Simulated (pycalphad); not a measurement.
CALPHAD calculation (pycalphad, COST 507 light-alloy database (1999)), 1 atm. The database dates from 1999; later assessments differ in places, in temperatures and in the compounds included. Kinetics are ignored, which matters at the lower temperatures.

Molar enthalpy of Y-0.87Cu (at.%) in equilibrium (SER reference):

| T (°C) | H (kJ/mol) | phases |
|---|---|---|
| 1677 | 70.20 | liquid |
| 1597 | 66.76 | liquid |
| 1557 | 65.04 | liquid |
| 1517 | 63.32 | liquid |
| 1437 | 46.47 | hcp + liquid |
| 1357 | 42.08 | hcp + liquid |
| 1277 | 38.90 | hcp + liquid |
| 1197 | 35.96 | hcp + liquid |
| 1117 | 33.12 | hcp + liquid |
| 1037 | 30.35 | hcp + liquid |
| 957 | 27.63 | hcp + liquid |
| 877 | 24.98 | hcp + liquid |
| 797 | 22.37 | hcp + liquid |
| 757 | 20.86 | hcp + CUY |
| 717 | 19.60 | hcp + CUY |
| 637 | 17.11 | hcp + CUY |
| 557 | 14.66 | hcp + CUY |
| 477 | 12.27 | hcp + CUY |
| 397 | 9.92 | hcp + CUY |
| 317 | 7.62 | hcp + CUY |
| 237 | 5.37 | hcp + CUY |

Cooling from 1517 °C to 757 °C, across the freezing range, releases 42.5 kJ/mol, or 479 J/g. The slope is 43 J/(mol K) in the liquid and 32 J/(mol K) just below the solidus, where it includes any heat of precipitation. Liquidus 1506 °C, solidus 797 °C. Changes were sought between steps of 40 K, so a narrower field can be missed.

Database names, with the compositions (at.%) that they take in these runs: CUY: Y 50 Cu 50.
